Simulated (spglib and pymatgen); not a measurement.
Space group R3m, hexagonal axes (No. 160); a = b = 3.337 Å, c = 42.125 Å, α = β = 90.00°, γ = 120.00°

```
atom  site  symmetry       x       y       z
----  ----  --------  ------  ------  ------
Zn      3a        3m  0.0000  0.0000  0.7390
Zn      3a        3m  0.0000  0.0000  0.2588
Zn      3a        3m  0.0000  0.0000  0.1342
In      3a        3m  0.0000  0.0000  0.9991
Ga      3a        3m  0.0000  0.0000  0.8628
O       3a        3m  0.0000  0.0000  0.0868
O       3a        3m  0.0000  0.0000  0.9103
O       3a        3m  0.0000  0.0000  0.8153
O       3a        3m  0.0000  0.0000  0.1957
O       3a        3m  0.0000  0.0000  0.3061
O       3a        3m  0.0000  0.0000  0.6917
```

### Question
Do the factor-group analysis of the Γ-point phonons.

### Answer
Point group 3m, 11 atoms in the primitive cell, 33 modes. Γ = 11A1 + 11E. Acoustic: A1 + E. IR active: 10A1 + 10E. Raman active: 10A1 + 10E. Silent: none. (Labels as in phonopy's character tables, standard setting.)

### Question
Which tensor components does the point group allow?

### Answer
| Item | Value |
|---|---|
| Point group | 3m |
| Centre of inversion | no |
| Chiral (Sohncke) group | no |
| Spontaneous polarisation | allowed, components z |
| Dielectric tensor | 2 independent; non-zero ε11, ε22, ε33 |
| Piezoelectric tensor | 4 independent; non-zero d15, d16, d21, d22, d24, d31, d32, d33 |
| Elastic tensor | 6 independent; non-zero C11, C12, C13, C14, C22, C23, C24, C33, C44, C55, C56, C66 |

(Cartesian frame: a along x, b in the xy plane; Voigt indices.)

The structure is the DFT-relaxed one (GGA, GGA+U or r2SCAN) of Materials Project entry mp-1215740. By spglib and pymatgen, symprec 0.01 Å.
